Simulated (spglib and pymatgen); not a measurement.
# Y$_{5}$Sb$_{3}$ in P6₃/mcm

Space group P6₃/mcm (No. 193); a = b = 8.983 Å, c = 6.336 Å, α = β = 90.00°, γ = 120.00°

```tsv
atom	site	symmetry	x	y	z
Y	4d	3.2	0.3333	0.6667	0.0000
Y	6g	m2m	0.2480	0.2480	0.7500
Sb	6g	m2m	0.3874	0.3874	0.2500
```

Task: Expand the sites to the full conventional cell.

Result: 16 atoms, in fractional coordinates:

```tsv
atom	x	y	z
Y	0.3333	0.6667	0.0000
Y	0.3333	0.6667	0.5000
Y	0.6667	0.3333	0.0000
Y	0.6667	0.3333	0.5000
Y	0.0000	0.2480	0.2500
Y	0.0000	0.7520	0.7500
Y	0.2480	0.0000	0.2500
Y	0.2480	0.2480	0.7500
Y	0.7520	0.0000	0.7500
Y	0.7520	0.7520	0.2500
Sb	0.0000	0.3874	0.7500
Sb	0.0000	0.6126	0.2500
Sb	0.3874	0.0000	0.7500
Sb	0.3874	0.3874	0.2500
Sb	0.6126	0.0000	0.2500
Sb	0.6126	0.6126	0.7500
```

Structure: Materials Project mp-1189138, relaxed with DFT. Analysis: spglib and pymatgen, 0.01 Å.
